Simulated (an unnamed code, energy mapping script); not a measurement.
# Spin model of MnO in the rock-salt structure from collinear orders

Aim: the exchange couplings of MnO in the rock-salt structure from the energies of a few collinear orders, and the ordering temperature that they give.

Calculated with the unnamed code; r²SCAN with U = 1.4 eV on Mn d, ortho-atomic projectors; plane waves, U on orthogonalised atomic orbitals unless named otherwise, collinear spin, no spin–orbit coupling.

Experimental background.

“Magnetic-order induced phonon splitting in MnO from far-infrared spectroscopy” (2007, arxiv:0707.0820) quotes from earlier work for MnO, rocksalt, paramagnetic (bulk crystal, 300 K): lattice constant a (cubic lattice constant) 0.44457 ± 2e-05 nm.

“Magnetic structure determination from the magnetic pair distribution function (mPDF): ground state of MnO” (2014, arxiv:1410.6377) quotes from earlier work for MnO, rock salt (powder): ordering temperature (Neel temperature) 118 K [literature value from earlier neutron diffraction studies, not measured on this sample].

This is a report of a sequence of runs, with most program output left out.

## (1) The structure

Symmetry: Fm-3m, No. 225, cubic system. Conventional cell: a = 4.546 Å, b = 4.546 Å, c = 4.546 Å, α = 90.00°, β = 90.00°, γ = 90.00°. Nearest to Mn lie 6 O at 2.27 Å. O has 6 Mn at 2.27 Å nearest. rocksalt prototype, lattice guessed from radii. Farther neighbours and most contacts between anions are not listed.

This cell was built for the study (rocksalt prototype, lattice guessed from radii), not taken from an experiment; the compound need not form in this structure.

The cell was relaxed beforehand in the unnamed code under PBE with U = 4.6 eV on Mn d, ortho-atomic projectors, from parallel moments.

The U corrects the self-interaction that lets semilocal functionals spread d and f electrons too far. Its value here is typed, not computed.

## (2) Probe run

One run in the crystal's own cell, under PBEsol with U = 4.4 eV on Mn d, ortho-atomic projectors, shows which elements keep a moment. Transition or f elements with 0.3 μB or more enter the spin model; moments induced on other atoms do not.

The input, input.yaml:

```yaml
crystal:
  lattice:
    - [0.0, 2.273075581, 2.273075581]
    - [2.273075581, 0.0, 2.273075581]
    - [2.273075581, 2.273075581, 0.0]
  atoms:
    - { symbol: Mn, position: [0.0, 0.0, 0.0], spin: 4.5 }
    - { symbol: O, position: [0.5, 0.5, 0.5] }
magnetization:
  spin_polarized: true
kpoints:
  mp_grid: { grid: [10, 10, 10] }
hamiltonian:
  xc: pbesol
  hubbard:
    sites: [{ species: Mn, l: d, u_eff: 4.4 }]
    projectors: ortho-atomic
scf:
  occupations: { method: fermi_dirac, width: 0.05 }
output:
  eigenvalues: true
```

Command:

```sh
$ dft run input.yaml --threads 4 --pin off --max-ram 8192MiB --backend cpu --events-out ev --progress --plain --runs-dir out
```

Elapsed: 1.2 s, on 4 threads of Arm Neoverse V1, shared host; peak memory 0.3 GiB; 3.2 s of CPU time.

Spin moment in the sphere by atom:

```csv
atom,spin moment in the sphere (μB)
Mn1,4.33
O2,0.14
```

The run ends ferromagnetic; Mn carries the moments.

## (3) One set of occupation matrices for all orders

A corrected shell can settle in several orbital fillings. One parallel run, with an occupation width a fifth wider than the orders use, therefore is to supply the occupation matrices. All orders start from them.

input.yaml, the sections that differ from step 2:

```yaml
kpoints:
  mp_grid: { grid: [14, 14, 14] }
hamiltonian:
  xc: r2scan
  hubbard:
    sites: [{ species: Mn, l: d, u_eff: 1.4 }]
    projectors: ortho-atomic
scf:
  occupations: { method: fermi_dirac, width: 0.036 }
# crystal, magnetization, output: as in step 2
```

Wall time 3.4 s (4 threads); peak memory 0.42 GiB.

Numbers from this step:

```yaml
final_state: ferromagnetic
electrons_in_the_corrected_shells: 5.271 e
largest_moment: 4.345 μB
```

## (4) Parallel start in cell A (4 atoms)

Each cell gets its own parallel run on the same mesh, so that most of the mesh error cancels in the differences.

The input, input.yaml:

```yaml
crystal:
  lattice:
    - [0.0, -2.273075581, -2.273075581]
    - [0.0, 2.273075581, -2.273075581]
    - [4.546151162, 0.0, 0.0]
  atoms:
    - { symbol: Mn, position: [0.5, 0.5, 0.5], spin: 4.5 }
    - { symbol: Mn, position: [0.0, 0.0, 0.0], spin: 4.5 }
    - { symbol: O, position: [0.5, 0.5, 0.0] }
    - { symbol: O, position: [0.0, 0.0, 0.5] }
magnetization:
  spin_polarized: true
kpoints:
  mp_grid: { grid: [11, 11, 8] }
hamiltonian:
  xc: r2scan
  hubbard:
    sites:
      - { species: Mn, l: d, u_eff: 1.4 }
      - { site: 0, l: d, u_eff: 1.4, starting_ns: [{ spin: up, occupation_matrix: mn1_major }, { spin: down, occupation_matrix: mn1_minor }] }
      - { site: 1, l: d, u_eff: 1.4, starting_ns: [{ spin: up, occupation_matrix: mn1_major }, { spin: down, occupation_matrix: mn1_minor }] }
    projectors: ortho-atomic
    occupation_matrices:
      mn1_major:
        matrix:
          - [0.995, 0.0, 0.0, 0.0, 0.0]
          - [0.0, 0.999, 0.0, 0.0, 0.0]
          - [0.0, 0.0, 0.999, 0.0, 0.0]
          - [0.0, 0.0, 0.0, 0.995, 0.0]
          - [0.0, 0.0, 0.0, 0.0, 0.999]
      mn1_minor:
        matrix:
          - [0.094, 0.0, 0.0, 0.0, 0.0]
          - [0.0, 0.032, 0.0, 0.0, 0.0]
          - [0.0, 0.0, 0.032, 0.0, 0.0]
          - [0.0, 0.0, 0.0, 0.094, 0.0]
          - [0.0, 0.0, 0.0, 0.0, 0.032]
scf:
  occupations: { method: fermi_dirac, width: 0.03 }
output:
  eigenvalues: true
  write_density: true
  write_potential: true
  elf: true
  volumetric_format: npy
```

It took 14 s on 4 threads; peak memory 0.67 GiB; 53 s of CPU time.

Spin moment in the sphere by atom:

```csv
atom,spin moment in the sphere (μB)
Mn1,4.35
Mn2,4.35
O3,0.20
O4,0.20
```

The run ends ferromagnetic.

Spin density in the ac plane of the conventional cell at fractional y = 0.000, with atoms of Mn and O within 0.2 Å of it.

Values in e/Å³, 14 rows by 14 columns, each cell a mean:
```
6.1 2.6 0.5 0.1 0.0 0.1 0.2 0.3 0.1 0.0 0.0 0.2 1.2 4.6
1.6 0.8 0.2 0.1 0.0 0.0 0.1 0.1 0.0 0.0 0.0 0.1 0.5 1.2
0.3 0.2 0.1 0.0 0.0 0.0 0.0 0.0 0.0 0.0 0.0 0.0 0.1 0.2
0.0 0.0 0.0 0.0 0.0 0.1 0.1 0.1 0.1 0.0 0.0 0.0 0.0 0.0
0.0 0.0 0.0 0.0 0.1 0.2 0.5 0.6 0.4 0.1 0.0 0.0 0.0 0.0
0.2 0.1 0.0 0.0 0.2 0.8 2.6 3.5 1.6 0.4 0.1 0.0 0.0 0.1
0.4 0.2 0.0 0.0 0.3 1.6 6.2 8.3 3.5 0.6 0.1 0.0 0.1 0.3
0.3 0.1 0.0 0.0 0.2 1.2 4.6 6.2 2.6 0.5 0.1 0.0 0.1 0.2
0.1 0.0 0.0 0.0 0.1 0.5 1.2 1.6 0.8 0.2 0.1 0.0 0.0 0.1
0.0 0.0 0.0 0.0 0.0 0.1 0.2 0.3 0.2 0.1 0.0 0.0 0.0 0.0
0.1 0.1 0.0 0.0 0.0 0.0 0.0 0.0 0.0 0.0 0.0 0.0 0.1 0.1
0.6 0.4 0.1 0.0 0.0 0.0 0.0 0.0 0.0 0.0 0.0 0.1 0.2 0.5
3.5 1.6 0.4 0.1 0.0 0.0 0.1 0.2 0.1 0.0 0.0 0.2 0.8 2.6
8.3 3.5 0.6 0.1 0.0 0.1 0.3 0.4 0.2 0.0 0.0 0.3 1.6 6.2
```
Columns run along a (4.5 Å), rows up along c (4.5 Å), edges of the conventional cell, whose origin can differ from the input's. Atoms in or near the plane, at fractional coordinates: Mn at (0.50, 0.50), Mn at (0.00, 0.00), O at (0.00, 0.50), O at (0.50, 0.00).

ELF in the ac plane of the conventional cell at fractional y = 0.000, with atoms of Mn and O within 0.2 Å of it. It is the smooth field of the valence electrons, not physical close to the nuclei.

Values, 14 rows by 14 columns, each cell a mean:
```
0.82 0.66 0.33 0.13 0.53 0.80 0.68 0.59 0.77 0.72 0.28 0.17 0.51 0.76
0.56 0.42 0.19 0.11 0.42 0.73 0.80 0.80 0.78 0.60 0.23 0.11 0.30 0.51
0.19 0.14 0.09 0.08 0.21 0.42 0.54 0.56 0.50 0.32 0.13 0.08 0.11 0.17
0.29 0.26 0.18 0.09 0.09 0.12 0.14 0.14 0.13 0.10 0.08 0.12 0.22 0.28
0.75 0.69 0.48 0.17 0.09 0.19 0.33 0.37 0.27 0.12 0.10 0.32 0.61 0.73
0.73 0.80 0.69 0.25 0.15 0.42 0.66 0.71 0.56 0.26 0.13 0.49 0.78 0.77
0.42 0.73 0.75 0.28 0.20 0.56 0.82 0.86 0.72 0.37 0.15 0.55 0.79 0.58
0.56 0.76 0.73 0.27 0.18 0.51 0.76 0.81 0.67 0.33 0.15 0.53 0.79 0.67
0.80 0.78 0.61 0.22 0.12 0.30 0.51 0.56 0.42 0.19 0.12 0.42 0.73 0.80
0.55 0.48 0.32 0.12 0.08 0.11 0.17 0.19 0.14 0.09 0.09 0.21 0.41 0.53
0.15 0.13 0.10 0.08 0.13 0.22 0.27 0.28 0.26 0.18 0.09 0.09 0.12 0.14
0.36 0.26 0.12 0.10 0.32 0.61 0.74 0.76 0.70 0.48 0.18 0.09 0.19 0.32
0.72 0.56 0.26 0.13 0.49 0.79 0.77 0.74 0.80 0.68 0.26 0.14 0.42 0.66
0.87 0.71 0.37 0.14 0.55 0.80 0.57 0.42 0.73 0.74 0.29 0.19 0.56 0.82
```
Columns run along a (4.5 Å), rows up along c (4.5 Å), edges of the conventional cell, whose origin can differ from the input's. Atoms in or near the plane, at fractional coordinates: Mn at (0.50, 0.50), Mn at (0.00, 0.00), O at (0.00, 0.50), O at (0.50, 0.00).

## (5) Run 2 (compensated +−; cell A, 4 atoms)

This order reverses 8 of the 12 neighbours at 3.21 Å, 0 of the 6 neighbours at 4.55 Å and 16 of the 24 neighbours at 5.57 Å, counted for an average magnetic atom.

Changes to input.yaml since step 4:

```diff
@@ -7,3 +7,3 @@
     - { symbol: Mn, position: [0.5, 0.5, 0.5], spin: 4.5 }
-    - { symbol: Mn, position: [0.0, 0.0, 0.0], spin: 4.5 }
+    - { symbol: Mn, position: [0.0, 0.0, 0.0], spin: -4.5 }
     - { symbol: O, position: [0.5, 0.5, 0.0] }
@@ -20,3 +20,3 @@
       - { site: 0, l: d, u_eff: 1.4, starting_ns: [{ spin: up, occupation_matrix: mn1_major }, { spin: down, occupation_matrix: mn1_minor }] }
-      - { site: 1, l: d, u_eff: 1.4, starting_ns: [{ spin: up, occupation_matrix: mn1_major }, { spin: down, occupation_matrix: mn1_minor }] }
+      - { site: 1, l: d, u_eff: 1.4, starting_ns: [{ spin: up, occupation_matrix: mn1_minor }, { spin: down, occupation_matrix: mn1_major }] }
     projectors: ortho-atomic
```

It took 7.9 s on 4 threads; peak memory 0.66 GiB.

Spin moment in the sphere by atom:

```csv
atom,spin moment in the sphere (μB)
Mn1,4.34
Mn2,-4.34
O3,-0.07
O4,0.07
```

The run ends antiferromagnetic, 27.53 meV a magnetic atom below the parallel order of its cell.

Spin density in the ac plane of the conventional cell at fractional y = 0.000, with atoms of Mn and O within 0.2 Å of it.

Values in e/Å³, 14 rows by 14 columns, each cell a mean:
```
-6.1 -2.6 -0.5 -0.1  0.0  0.0  0.1  0.1  0.1  0.0  0.0 -0.2 -1.2 -4.6
-1.6 -0.8 -0.2 -0.1  0.0  0.0  0.0  0.0  0.0  0.0  0.0 -0.1 -0.5 -1.2
-0.3 -0.2 -0.1  0.0  0.0  0.0  0.0  0.0  0.0  0.0  0.0  0.0 -0.1 -0.2
 0.0  0.0  0.0  0.0  0.0  0.1  0.1  0.1  0.1  0.0  0.0  0.0  0.0  0.0
 0.0  0.0  0.0  0.0  0.1  0.2  0.5  0.6  0.4  0.1  0.0  0.0  0.0  0.0
-0.1  0.0  0.0  0.0  0.2  0.8  2.6  3.5  1.6  0.4  0.1  0.0  0.0  0.0
-0.1 -0.1  0.0  0.0  0.3  1.6  6.1  8.2  3.5  0.6  0.1  0.0  0.0 -0.1
-0.1 -0.1  0.0  0.0  0.2  1.2  4.6  6.1  2.6  0.5  0.1  0.0  0.0 -0.1
 0.0  0.0  0.0  0.0  0.1  0.5  1.2  1.6  0.8  0.2  0.1  0.0  0.0  0.0
 0.0  0.0  0.0  0.0  0.0  0.1  0.2  0.3  0.2  0.1  0.0  0.0  0.0  0.0
-0.1 -0.1  0.0  0.0  0.0  0.0  0.0  0.0  0.0  0.0  0.0  0.0 -0.1 -0.1
-0.6 -0.4 -0.1  0.0  0.0  0.0  0.0  0.0  0.0  0.0  0.0 -0.1 -0.2 -0.5
-3.5 -1.6 -0.4 -0.1  0.0  0.0  0.0  0.1  0.0  0.0  0.0 -0.2 -0.8 -2.6
-8.3 -3.5 -0.6 -0.1  0.0  0.0  0.1  0.1  0.1  0.0  0.0 -0.3 -1.6 -6.1
```
Columns run along a (4.5 Å), rows up along c (4.5 Å), edges of the conventional cell, whose origin can differ from the input's. Atoms in or near the plane, at fractional coordinates: Mn at (0.50, 0.50), Mn at (0.00, 0.00), O at (0.00, 0.50), O at (0.50, 0.00).

ELF in the ac plane of the conventional cell at fractional y = 0.000, with atoms of Mn and O within 0.2 Å of it. It is the smooth field of the valence electrons, not physical close to the nuclei.

Ten even steps from '_' (0.08) to '@' (0.87), each cell a mean:
```
@@##--__++@@##**%%%%::..++%%
**==..__==%%@@@@%%**..__::++
..______..==++**++--______..
::::..__________________..::
%%##++..__..----::____--**%%
%%@@##::__==####**::__++%%%%
==%%%%::..**@@@@%%--__++%%**
**%%%%::..++%%@@##--__++%%##
@@%%**..__::++**==..__==%%@@
++++::______....______..==++
__________..::::::..________
--::____--**%%%%##++..__..--
%%**::__++%%%%%%@@##::__==##
@@%%--__++@@**==%%%%::..**@@
```
Columns run along a (4.5 Å), rows up along c (4.5 Å), edges of the conventional cell, whose origin can differ from the input's. Atoms in or near the plane, at fractional coordinates: Mn at (0.50, 0.50), Mn at (0.00, 0.00), O at (0.00, 0.50), O at (0.50, 0.00).

## (6) Run 3 (parallel; cell B, 4 atoms)

The parallel order again, as the reference for this cell.

This run holds the same structure in another cell (c 4.546 → 5.568 Å, α 90.0 → 73.2°, β 90.0 → 73.2°, γ 90.0 → 60.0°).

The input, input.yaml:

```yaml
crystal:
  lattice:
    - [0.0, -2.273075581, -2.273075581]
    - [-2.273075581, 0.0, -2.273075581]
    - [2.273075581, 2.273075581, -4.546151162]
  atoms:
    - { symbol: Mn, position: [0.5, 0.5, 0.5], spin: 4.5 }
    - { symbol: Mn, position: [0.0, 0.0, 0.0], spin: 4.5 }
    - { symbol: O, position: [0.75, 0.75, 0.75] }
    - { symbol: O, position: [0.25, 0.25, 0.25] }
magnetization:
  spin_polarized: true
kpoints:
  mp_grid: { grid: [13, 13, 13] }
hamiltonian:
  xc: r2scan
  hubbard:
    sites:
      - { species: Mn, l: d, u_eff: 1.4 }
      - { site: 0, l: d, u_eff: 1.4, starting_ns: [{ spin: up, occupation_matrix: mn1_major }, { spin: down, occupation_matrix: mn1_minor }] }
      - { site: 1, l: d, u_eff: 1.4, starting_ns: [{ spin: up, occupation_matrix: mn1_major }, { spin: down, occupation_matrix: mn1_minor }] }
    projectors: ortho-atomic
    occupation_matrices:
      mn1_major:
        matrix:
          - [0.995, 0.0, 0.0, 0.0, 0.0]
          - [0.0, 0.999, 0.0, 0.0, 0.0]
          - [0.0, 0.0, 0.999, 0.0, 0.0]
          - [0.0, 0.0, 0.0, 0.995, 0.0]
          - [0.0, 0.0, 0.0, 0.0, 0.999]
      mn1_minor:
        matrix:
          - [0.094, 0.0, 0.0, 0.0, 0.0]
          - [0.0, 0.032, 0.0, 0.0, 0.0]
          - [0.0, 0.0, 0.032, 0.0, 0.0]
          - [0.0, 0.0, 0.0, 0.094, 0.0]
          - [0.0, 0.0, 0.0, 0.0, 0.032]
scf:
  occupations: { method: fermi_dirac, width: 0.03 }
output:
  eigenvalues: true
```

Wall time 25 s (4 threads); peak memory 0.99 GiB.

The run ends ferromagnetic. For each magnetic atom its energy differs from the parallel run of the first cell by 0.00 meV, an error that one common reference would have brought in.

## (7) Compensated +− start in cell B (4 atoms)

This order reverses 6 of the 12 neighbours at 3.21 Å, 6 of the 6 neighbours at 4.55 Å and 12 of the 24 neighbours at 5.57 Å, counted for an average magnetic atom.

Changes to input.yaml since step 6:

```diff
@@ -7,3 +7,3 @@
     - { symbol: Mn, position: [0.5, 0.5, 0.5], spin: 4.5 }
-    - { symbol: Mn, position: [0.0, 0.0, 0.0], spin: 4.5 }
+    - { symbol: Mn, position: [0.0, 0.0, 0.0], spin: -4.5 }
     - { symbol: O, position: [0.75, 0.75, 0.75] }
@@ -20,3 +20,3 @@
       - { site: 0, l: d, u_eff: 1.4, starting_ns: [{ spin: up, occupation_matrix: mn1_major }, { spin: down, occupation_matrix: mn1_minor }] }
-      - { site: 1, l: d, u_eff: 1.4, starting_ns: [{ spin: up, occupation_matrix: mn1_major }, { spin: down, occupation_matrix: mn1_minor }] }
+      - { site: 1, l: d, u_eff: 1.4, starting_ns: [{ spin: up, occupation_matrix: mn1_minor }, { spin: down, occupation_matrix: mn1_major }] }
     projectors: ortho-atomic
```

It took 24 s on 4 threads; peak memory 1 GiB; 95 s of CPU time.

The run ends antiferromagnetic, 52.70 meV a magnetic atom below the parallel order of its cell.

## (8) Run 5 (parallel; cell C, 6 atoms)

A new cell needs its own zero of energy.

The input, input.yaml:

```yaml
crystal:
  lattice:
    - [0.0, -2.273075581, -2.273075581]
    - [-4.546151162, 0.0, 0.0]
    - [2.273075581, 4.546151162, -2.273075581]
  atoms:
    - { symbol: Mn, position: [0.666666667, 0.666666667, 0.333333333], spin: 4.5 }
    - { symbol: Mn, position: [0.333333333, 0.333333333, 0.666666667], spin: 4.5 }
    - { symbol: Mn, position: [0.0, 0.0, 0.0], spin: 4.5 }
    - { symbol: O, position: [0.666666667, 0.166666667, 0.333333333] }
    - { symbol: O, position: [0.333333333, 0.833333333, 0.666666667] }
    - { symbol: O, position: [0.0, 0.5, 0.0] }
magnetization:
  spin_polarized: true
kpoints:
  mp_grid: { grid: [12, 12, 12] }
hamiltonian:
  xc: r2scan
  hubbard:
    sites:
      - { species: Mn, l: d, u_eff: 1.4 }
      - { site: 0, l: d, u_eff: 1.4, starting_ns: [{ spin: up, occupation_matrix: mn1_major }, { spin: down, occupation_matrix: mn1_minor }] }
      - { site: 1, l: d, u_eff: 1.4, starting_ns: [{ spin: up, occupation_matrix: mn1_major }, { spin: down, occupation_matrix: mn1_minor }] }
      - { site: 2, l: d, u_eff: 1.4, starting_ns: [{ spin: up, occupation_matrix: mn1_major }, { spin: down, occupation_matrix: mn1_minor }] }
    projectors: ortho-atomic
    occupation_matrices:
      mn1_major:
        matrix:
          - [0.995, 0.0, 0.0, 0.0, 0.0]
          - [0.0, 0.999, 0.0, 0.0, 0.0]
          - [0.0, 0.0, 0.999, 0.0, 0.0]
          - [0.0, 0.0, 0.0, 0.995, 0.0]
          - [0.0, 0.0, 0.0, 0.0, 0.999]
      mn1_minor:
        matrix:
          - [0.094, 0.0, 0.0, 0.0, 0.0]
          - [0.0, 0.032, 0.0, 0.0, 0.0]
          - [0.0, 0.0, 0.032, 0.0, 0.0]
          - [0.0, 0.0, 0.0, 0.094, 0.0]
          - [0.0, 0.0, 0.0, 0.0, 0.032]
scf:
  occupations: { method: fermi_dirac, width: 0.03 }
output:
  eigenvalues: true
```

Run time: 84 s. Hardware: 4 threads; peak memory 2 GiB.

The run ends ferromagnetic. For each magnetic atom its energy differs from the parallel run of the first cell by 0.00 meV, an error that one common reference would have brought in.

## (9) Run 6 (uncompensated ++−; cell C, 6 atoms)

This order reverses 6.67 of the 12 neighbours at 3.21 Å, 2.67 of the 6 neighbours at 4.55 Å and 8 of the 24 neighbours at 5.57 Å, counted for an average magnetic atom.

Changes to input.yaml since step 8:

```diff
@@ -8,3 +8,3 @@
     - { symbol: Mn, position: [0.333333333, 0.333333333, 0.666666667], spin: 4.5 }
-    - { symbol: Mn, position: [0.0, 0.0, 0.0], spin: 4.5 }
+    - { symbol: Mn, position: [0.0, 0.0, 0.0], spin: -4.5 }
     - { symbol: O, position: [0.666666667, 0.166666667, 0.333333333] }
@@ -23,3 +23,3 @@
       - { site: 1, l: d, u_eff: 1.4, starting_ns: [{ spin: up, occupation_matrix: mn1_major }, { spin: down, occupation_matrix: mn1_minor }] }
-      - { site: 2, l: d, u_eff: 1.4, starting_ns: [{ spin: up, occupation_matrix: mn1_major }, { spin: down, occupation_matrix: mn1_minor }] }
+      - { site: 2, l: d, u_eff: 1.4, starting_ns: [{ spin: up, occupation_matrix: mn1_minor }, { spin: down, occupation_matrix: mn1_major }] }
     projectors: ortho-atomic
```

The job ended after 85 s (4 threads; peak memory 2 GiB).

The run ends ferrimagnetic, 39.58 meV a magnetic atom below the parallel order of its cell.

## (10) Parallel start in cell D (6 atoms)

This run holds the same structure in another cell (b 4.546 → 3.215 Å, c 5.568 → 7.188 Å, α 114.1 → 102.9°, β 106.8 → 102.9°).

The input, input.yaml:

```yaml
crystal:
  lattice:
    - [0.0, 2.273075581, 2.273075581]
    - [0.0, 2.273075581, -2.273075581]
    - [-6.819226743, -2.273075581, 0.0]
  atoms:
    - { symbol: Mn, position: [0.0, 0.0, 0.0], spin: 4.5 }
    - { symbol: Mn, position: [0.333333333, 0.333333333, 0.666666667], spin: 4.5 }
    - { symbol: Mn, position: [0.666666667, 0.666666667, 0.333333333], spin: 4.5 }
    - { symbol: O, position: [0.833333333, 0.833333333, 0.666666667] }
    - { symbol: O, position: [0.166666667, 0.166666667, 0.333333333] }
    - { symbol: O, position: [0.5, 0.5, 0.0] }
magnetization:
  spin_polarized: true
kpoints:
  mp_grid: { grid: [12, 12, 12] }
hamiltonian:
  xc: r2scan
  hubbard:
    sites:
      - { species: Mn, l: d, u_eff: 1.4 }
      - { site: 0, l: d, u_eff: 1.4, starting_ns: [{ spin: up, occupation_matrix: mn1_major }, { spin: down, occupation_matrix: mn1_minor }] }
      - { site: 1, l: d, u_eff: 1.4, starting_ns: [{ spin: up, occupation_matrix: mn1_major }, { spin: down, occupation_matrix: mn1_minor }] }
      - { site: 2, l: d, u_eff: 1.4, starting_ns: [{ spin: up, occupation_matrix: mn1_major }, { spin: down, occupation_matrix: mn1_minor }] }
    projectors: ortho-atomic
    occupation_matrices:
      mn1_major:
        matrix:
          - [0.995, 0.0, 0.0, 0.0, 0.0]
          - [0.0, 0.999, 0.0, 0.0, 0.0]
          - [0.0, 0.0, 0.999, 0.0, 0.0]
          - [0.0, 0.0, 0.0, 0.995, 0.0]
          - [0.0, 0.0, 0.0, 0.0, 0.999]
      mn1_minor:
        matrix:
          - [0.094, 0.0, 0.0, 0.0, 0.0]
          - [0.0, 0.032, 0.0, 0.0, 0.0]
          - [0.0, 0.0, 0.032, 0.0, 0.0]
          - [0.0, 0.0, 0.0, 0.094, 0.0]
          - [0.0, 0.0, 0.0, 0.0, 0.032]
scf:
  occupations: { method: fermi_dirac, width: 0.03 }
output:
  eigenvalues: true
```

Wall time 44 s (4 threads); peak memory 1.3 GiB; 2.8 min of CPU time.

The run ends ferromagnetic. For each magnetic atom its energy differs from the parallel run of the first cell by 0.00 meV, an error that one common reference would have brought in.

[end of part 1 of 2]

[Logs and program files are shortened in this print: banners, set-up blocks, solver, clock and traceback lines can be left out without a mark of their own.]

[Logs are printed without paths, hosts, clocks, repeated set-up lines and the standing remarks that a program may print on its own settings, such as how far it seeks lower states.]

[Hosts, paths, dates, database ids (printed as entryN), source tags and the programs' standing remarks are cut or masked in the printed files.]

[Where a cell is said to come from a database of computed structures, the database is the Materials Project.]
